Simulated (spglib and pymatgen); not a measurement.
MgH2 structure problem

The cell below is in an arbitrary setting: basis, origin, orientation and order of atoms are not standard.

```yaml
crystal:
  lattice:
    - [-2.61440, 1.47753, -3.32323]
    - [-4.00572, 7.53955, 0.46655]
    - [2.23195, 4.35340, 0.17967]
  atoms:
    - { symbol: H, position: [0.04713, 0.62733, 0.80321] }
    - { symbol: H, position: [0.04713, 0.12733, 0.64283] }
    - { symbol: H, position: [0.59175, 0.12733, 0.30321] }
    - { symbol: H, position: [0.80961, 0.90947, 0.02107] }
    - { symbol: H, position: [0.80961, 0.40947, 0.86069] }
    - { symbol: H, position: [0.26499, 0.40947, 0.52107] }
    - { symbol: H, position: [0.59175, 0.62733, 0.14283] }
    - { symbol: H, position: [0.26499, 0.90947, 0.36069] }
    - { symbol: Mg, position: [0.75990, 0.68687, 0.41348] }
    - { symbol: Mg, position: [0.75990, 0.18687, 0.91348] }
    - { symbol: Mg, position: [0.09684, 0.34993, 0.25042] }
    - { symbol: Mg, position: [0.09684, 0.84993, 0.75042] }
```

Question: Find the space group, the conventional cell and the occupied Wyckoff positions.

Answer: Orthorhombic, point group mmm, Pearson symbol oP12; the primitive cell holds 12 atoms. Sites, in one of the equivalent choices of origin:

Space group Pbcn (No. 60); a = 4.4791 Å, b = 5.3926 Å, c = 4.8955 Å, α = β = γ = 90.00°

```csv
atom,site,symmetry,x,y,z
Mg,4c,.2.,0.0000,0.6685,0.2500
H,8d,1,0.2277,0.3911,0.0802
```

Structure: Materials Project mp-23711, relaxed with DFT. Analysis: spglib and pymatgen, 0.01 Å.
